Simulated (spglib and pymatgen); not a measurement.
## W3(SeS2)2 structure problem

```yaml
crystal:
  lattice:
    - [3.22528, 0.00000, 0.00000]
    - [-1.61264, 2.79317, 0.00000]
    - [0.00000, 0.00000, 28.50950]
  atoms:
    - { symbol: W, position: [0.66667, 0.33333, 0.11690] }
    - { symbol: W, position: [0.66667, 0.33333, 0.57880] }
    - { symbol: W, position: [0.00000, 0.00000, 0.34530] }
    - { symbol: Se, position: [0.00000, 0.00000, 0.51930] }
    - { symbol: Se, position: [0.00000, 0.00000, 0.63830] }
    - { symbol: S, position: [0.66667, 0.33333, 0.39950] }
    - { symbol: S, position: [0.00000, 0.00000, 0.06260] }
    - { symbol: S, position: [0.00000, 0.00000, 0.17110] }
    - { symbol: S, position: [0.66667, 0.33333, 0.29110] }
```

Task: What is the symmetry of this crystal? Give space group, standard cell and sites.

Result: Trigonal, point group 3m, Pearson symbol hP9; the primitive cell holds 9 atoms. Sites, in one of the equivalent choices of origin:

Space group P3m1 (No. 156); a = 3.2253 Å, b = 3.2253 Å, c = 28.5095 Å, α = 90.00°, β = 90.00°, γ = 120.00°

| atom | site | symmetry | x | y | z |
|---|---|---|---|---|---|
| W | 1c | 3m. | 0.6667 | 0.3333 | 0.1169 |
| W | 1c | 3m. | 0.6667 | 0.3333 | 0.5788 |
| W | 1a | 3m. | 0.0000 | 0.0000 | 0.3453 |
| Se | 1a | 3m. | 0.0000 | 0.0000 | 0.5193 |
| Se | 1a | 3m. | 0.0000 | 0.0000 | 0.6383 |
| S | 1c | 3m. | 0.6667 | 0.3333 | 0.3995 |
| S | 1a | 3m. | 0.0000 | 0.0000 | 0.0626 |
| S | 1a | 3m. | 0.0000 | 0.0000 | 0.1711 |
| S | 1c | 3m. | 0.6667 | 0.3333 | 0.2911 |

Coordinates from mp-1025577 of the Materials Project (computed, not measured). Analysis: spglib and pymatgen, 0.01 Å.
